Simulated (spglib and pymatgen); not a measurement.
Space group C2/m (No. 12); a = 12.255 Å, b = 5.713 Å, c = 7.513 Å, α = 90.00°, β = 108.06°, γ = 90.00°

| atom | site | symmetry | x | y | z |
|---|---|---|---|---|---|
| Y | 2d | 2/m | 0.0000 | 0.5000 | 0.5000 |
| Y | 4i | m | 0.3152 | 0.5000 | 0.1782 |
| Y | 4i | m | 0.1940 | 0.0000 | 0.3604 |
| Mo | 4g | 2 | 0.0000 | 0.2833 | 0.0000 |
| O | 4i | m | 0.0007 | 0.0000 | 0.1821 |
| O | 4i | m | 0.4991 | 0.0000 | 0.2047 |
| O | 8j | 1 | 0.1549 | 0.2478 | 0.5751 |
| O | 8j | 1 | 0.1632 | 0.2446 | 0.0825 |

Question: List the strongest reflections for Mo Kα radiation (λ = 0.71073 Å).

Answer: Simulated powder pattern, Mo Kα, λ = 0.71073 Å (kinematic, ideal powder, no thermal factors, no anomalous dispersion; the 30 strongest lines at most, above 1 %, up to 2θ = 45°):

| 2θ (°) | I/Imax (%) | hkl |
|---|---|---|
| 5.70 | 13 | (001) |
| 7.53 | 15 | (-2 0 1) |
| 10.31 | 14 | (201) |
| 11.40 | 11 | (-2 0 2) |
| 12.70 | 100 | (310) |
| 13.00 | 99 | (-1 1 2) |
| 14.01 | 15 | (400) |
| 15.10 | 27 | (-4 0 2) |
| 15.15 | 27 | (202) |
| 15.40 | 23 | (021) |
| 15.93 | 14 | (220) |
| 16.18 | 14 | (-2 2 1) |
| 18.32 | 19 | (-2 2 2) |
| 18.33 | 22 | (022) |
| 19.64 | 9.4 | (-4 2 1) |
| 20.85 | 12 | (-4 2 2) |
| 20.89 | 12 | (222) |
| 21.09 | 30 | (600) |
| 21.81 | 31 | (-2 0 4) |
| 22.06 | 11 | (421) |
| 22.41 | 11 | (023) |
| 23.47 | 15 | (-4 2 3) |
| 24.89 | 9.6 | (512) |
| 25.07 | 12 | (223) |
| 25.20 | 19 | (-6 2 2) |
| 25.25 | 16 | (422) |
| 25.29 | 15 | (-5 1 4) |
| 25.35 | 14 | (114) |
| 28.82 | 13 | (040) |
| 36.43 | 9.6 | (-2 4 4) |

Coordinates from mp-18821 of the Materials Project (computed, not measured). Analysis: spglib and pymatgen, 0.01 Å.
